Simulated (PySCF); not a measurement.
Gas-phase reaction: In2O + N2 + 2 Cl ⇌ 2 InCl + N2O

Method: PySCF energies plus ideal-gas RRHO corrections (1 bar). † marks an energy on the PBE0/def2-TZVP geometry and frequencies. MP2 and CCSD(T) freeze the core. Open shells (unrestricted): Cl (multiplicity 2); the rest are closed-shell singlets. Spin-orbit splitting is ignored; it lowers the true energy and changes the entropy of Cl. In: scalar-relativistic def2 core potential, no spin-orbit coupling. MP2 isn't extrapolated to the basis-set limit. CCSD(T) isn't extrapolated to the basis-set limit. Warning, large T1 diagnostic: In2O (CCSD(T)/def2-TZVPP†).

PBE0/def2-QZVP† gives ΔH°(298 K) = -337 kJ.

Task: What do ωB97M-V/def2-TZVP†, CCSD(T)/def2-TZVPP†, MP2/def2-TZVPP† give?

Result: ωB97M-V/def2-TZVP†: -291 kJ; CCSD(T)/def2-TZVPP†: -250 kJ; MP2/def2-TZVPP†: -290 kJ. For scale, ΔH°(298 K) is -337 kJ at this level, -291 kJ at ωB97M-V/def2-TZVP†, and runs from -599 to -100 kJ over the 18 levels computed.
